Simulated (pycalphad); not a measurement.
Source of the numbers: pycalphad with the COST 507 light-alloy database (1999); pressure 1 atm. The data set is of 1999 and partly superseded. Amounts are mole fractions of atoms.

Question: Give the equilibrium state of Mg-0.8596Zn-4.253Cu (wt.%) at 237 °C.

Answer: HCP_A3, fraction 0.949, with 0.43 Zn, <0.01 Cu wt.%; CUMG2, fraction 0.045, with no Zn, 56.7 Cu wt.%; LAVES_C15, fraction 0.005, with 44.1 Zn, 40.0 Cu wt.%.

Question: Give the equilibrium state of Mg-0.8596Zn-4.253Cu (wt.%) at 577 °C.

Answer: 
```
T = 850.00 K, P = 101325 Pa, N = 1 mol of atoms
G = -37593 J/mol, H = 16910 J/mol, S = 64.12 J/(mol K)  (SER reference)
chemical potentials (J/mol): Mg -36793, Zn -89952, Cu -73966
phase             fraction      x(Mg)      x(Zn)      x(Cu)
HCP_A3              0.7686     0.9989    0.00079   0.000283
LIQUID              0.2314     0.9167     0.0116     0.0717
```

Database names, with the compositions (at.%) that they take in these runs: CUMG2: Mg 67 Cu 33; LAVES_C15: Zn 33-36 Mg 33 Cu 30-33. HCP_A3 is hcp. An entry "none" or "no" means that the model of the phase leaves that element out.
